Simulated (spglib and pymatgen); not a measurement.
**Sb$_{3}$RhPb$_{4}$O$_{13}$ in R3m**

Space group R3m, hexagonal axes (No. 160); a = b = 7.578 Å, c = 18.215 Å, α = β = 90.00°, γ = 120.00°

| atom | site | symmetry | x | y | z |
|---|---|---|---|---|---|
| Sb | 9b | .m | 0.0006 | 0.5003 | 0.0000 |
| Rh | 3a | 3m | 0.0000 | 0.0000 | 0.4995 |
| Pb | 3a | 3m | 0.0000 | 0.0000 | 0.9986 |
| Pb | 9b | .m | 0.3376 | 0.1688 | 0.1674 |
| O | 9b | .m | 0.1969 | 0.3938 | 0.2257 |
| O | 9b | .m | 0.4030 | 0.2015 | 0.0236 |
| O | 9b | .m | 0.0647 | 0.5324 | 0.1070 |
| O | 9b | .m | 0.2613 | 0.1306 | 0.3104 |
| O | 3a | 3m | 0.0000 | 0.0000 | 0.1243 |

Task: Describe the stacking of atomic layers parallel to (110) and the surface mesh of an ideal cut.

Result: Surface mesh 7.484 Å × 10.650 Å, angle 91.0°, area 79.69 Å². The stacking repeats (up to a lateral shift) every 3.789 Å. Layers (atoms within 0.1 Å grouped), per mesh:

```json
[
 {"layer": "1", "height (Å)": "0.03", "atoms": "O4", "formal charge": "-8", "gap to next (Å)": "0.38"},
 {"layer": "2", "height (Å)": "0.41", "atoms": "Pb2 Sb2", "formal charge": "+14", "gap to next (Å)": "0.38"},
 {"layer": "3", "height (Å)": "0.79", "atoms": "O4", "formal charge": "-8", "gap to next (Å)": "1.52"},
 {"layer": "4", "height (Å)": "2.30", "atoms": "O5 Pb2 Rh Sb", "formal charge": "+2", "gap to next (Å)": "1.52"}
]
```

With formal charges Sb +5, Rh +3, Pb +2, O -2: every repeat unit of whole layers carries a dipole, Tasker type III (polar); the ideal cut needs charge compensation.

Structure: Materials Project mp-1219543, relaxed with DFT. Worked out with spglib and pymatgen to 0.01 Å.
